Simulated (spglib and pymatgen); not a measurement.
This cell was written in a non-standard basis with a shifted origin.

```xyz
12
Lattice="4.0871 2.2232 -6.7526 4.9342 -5.7158 -6.2495 -1.9957 1.7980 -3.2202" Properties=species:S:1:pos:R:3 pbc="T T T"
Co     0.6470     1.0898    -5.8051
Co     3.7598    -4.5499    -8.1528
Co     4.5972     0.4765   -11.3262
Co     2.3315    -1.8228    -8.4754
Er     2.9309    -0.5693    -5.4164
Er     4.3090     0.3375    -8.4947
Er     4.3701    -2.6886   -10.2222
Er     5.8083    -1.4610   -13.1585
Ge     0.6871     0.4262    -3.4699
Ge     2.8381     2.1127    -6.5919
Ge     2.4657    -2.8812    -3.6886
Ge     4.4018    -2.3444    -7.3192
```

Task: What is the symmetry of this crystal? Give space group, standard cell and sites.

Result: Orthorhombic, point group mmm, Pearson symbol oP12; the primitive cell holds 12 atoms. Sites, in one of the equivalent choices of origin:

Space group Pnma (No. 62); a = 6.8127 Å, b = 4.1935 Å, c = 7.0469 Å, α = 90.00°, β = 90.00°, γ = 90.00°

```
atom  site  symmetry       x       y       z
----  ----  --------  ------  ------  ------
Er      4c       .m.  0.0131  0.2500  0.1978
Co      4c       .m.  0.1533  0.7500  0.4357
Ge      4c       .m.  0.2032  0.2500  0.6026
```

The structure is the DFT-relaxed one (GGA, GGA+U or r2SCAN) of Materials Project entry mp-1095692. (spglib and pymatgen; tolerance 0.01 Å.)
